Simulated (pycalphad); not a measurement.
Computed with pycalphad from the COST 507 light-alloy database (1999), at 1 atm. These are 1990s assessments: newer ones move some temperatures and phases. Diffusion is slow at the low end, where real alloys seldom reach equilibrium.

How does the equilibrium phase assembly of Cr-18.75Cu (at.%) change on cooling from 2400 K to 500 K?


| T (K) | phases above | phases below |
|---|---|---|
| 1983.4 | liquid | bcc + liquid |
| 1347 ± 3 | bcc + liquid | bcc + fcc |
Changes were sought between steps of 100 K, so a narrower field can be missed.
